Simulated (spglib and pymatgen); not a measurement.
## Rb2AgSbCl6 in Fm-3m

Space group Fm-3m (No. 225); a = 10.7598 Å, b = 10.7598 Å, c = 10.7598 Å, α = 90.00°, β = 90.00°, γ = 90.00°

```json
[
 {"atom": "Rb", "site": "8c", "symmetry": "-43m", "x": "0.2500", "y": "0.2500", "z": "0.2500"},
 {"atom": "Ag", "site": "4b", "symmetry": "m-3m", "x": "0.5000", "y": "0.5000", "z": "0.5000"},
 {"atom": "Sb", "site": "4a", "symmetry": "m-3m", "x": "0.0000", "y": "0.0000", "z": "0.0000"},
 {"atom": "Cl", "site": "24e", "symmetry": "4m.m", "x": "0.0000", "y": "0.0000", "z": "0.2473"}
]
```

Question: Decompose the zone-centre vibrations into irreducible representations and say which are IR or Raman active.

Answer: Point group m-3m, 10 atoms in the primitive cell, 30 modes. Γ = A1g + Eg + T1g + 2T2g + 5T1u + T2u. Acoustic: T1u. IR active: 4T1u. Raman active: A1g + Eg + 2T2g. Silent: T1g + T2u. (Labels as in phonopy's character tables, standard setting.)

Structure: Materials Project mp-1110803, relaxed with DFT. (spglib and pymatgen; tolerance 0.01 Å.)
